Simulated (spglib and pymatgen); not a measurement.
Cd2Os2O7: a form to analyse

```
CELL_PARAMETERS angstrom
      0.00000     5.15442     5.15442
      5.15442     0.00000     5.15442
      5.15442     5.15442     0.00000
ATOMIC_POSITIONS crystal
  Cd 0.12500 0.12500 0.12500
  Cd 0.62500 0.12500 0.12500
  Cd 0.12500 0.12500 0.62500
  Cd 0.12500 0.62500 0.12500
  Os 0.62500 0.62500 0.62500
  Os 0.12500 0.62500 0.62500
  Os 0.62500 0.62500 0.12500
  Os 0.62500 0.12500 0.62500
  O  0.25000 0.25000 0.25000
  O  0.00000 0.00000 0.00000
  O  0.55764 0.94236 0.55764
  O  0.30764 0.69236 0.69236
  O  0.94236 0.55764 0.94236
  O  0.69236 0.30764 0.30764
  O  0.55764 0.55764 0.94236
  O  0.69236 0.30764 0.69236
  O  0.94236 0.94236 0.55764
  O  0.30764 0.69236 0.30764
  O  0.94236 0.55764 0.55764
  O  0.69236 0.69236 0.30764
  O  0.55764 0.94236 0.94236
  O  0.30764 0.30764 0.69236
```

Task: Give the reciprocal lattice vectors (with 2π) and the volume of the Brillouin zone.

Result: rows in 1/Å:
```
-0.6095   0.6095   0.6095
 0.6095  -0.6095   0.6095
 0.6095   0.6095  -0.6095
```

Zone volume 0.9057 Å⁻³.

Task: Reduce the Γ-centred 8×8×8 Monkhorst–Pack mesh by symmetry and time reversal: how many points are left?

Result: 29 of 512.

Task: Give a standard band path and its points in this reciprocal basis.

Result: Several could match; the one computed here: the path of Hinuma et al. (seekpath, lattice type cF2): Γ–X, X–U, K–Γ, Γ–L, L–W, W–X.

```csv
point,k1,k2,k3
Γ,0.0000,0.0000,0.0000
X,0.5000,0.0000,0.5000
U,0.6250,0.2500,0.6250
K,0.3750,0.3750,0.7500
L,0.5000,0.5000,0.5000
W,0.5000,0.2500,0.7500
```

The structure is the DFT-relaxed one (GGA, GGA+U or r2SCAN) of Materials Project entry mp-5950. By spglib and pymatgen, symprec 0.01 Å.
